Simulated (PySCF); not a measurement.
Positional isomers: butadiene amino+boryl. Isolated molecules, 0 K electronic values unless said otherwise. One relaxed conformer stands for each flexible species; it need not be the lowest. Strings in code marks are SMILES.

Computed with PBE0-D4/def2-TZVP (PySCF). All candidates: neutral, multiplicity 1. Excitations are Tamm–Dancoff values on a coarser integration grid. The basis has no diffuse functions, so Rydberg states are missing or too high.

```json
{
  "HOMO–LUMO gap": "4.16 eV",
  "T1 excitation (TDA)": "2.47 eV",
  "HOMO": "-6.15 eV"
}
```

### Question
Say which member has these values.
(A) `B/C(N)=C/C=C`
(B) `BC(=C)/C=C\N`
(C) `BC(=C)C(=C)N`
(D) `B/C=C(\N)C=C`

### Answer
C, `BC(=C)C(=C)N`. The others give `B/C=C(\N)C=C`: 4.53 eV, 2.46 eV, -6.52 eV; `BC(=C)/C=C\N`: 3.93 eV, 2.14 eV, -5.69 eV; `B/C(N)=C/C=C`: 3.81 eV, 1.77 eV, -5.92 eV
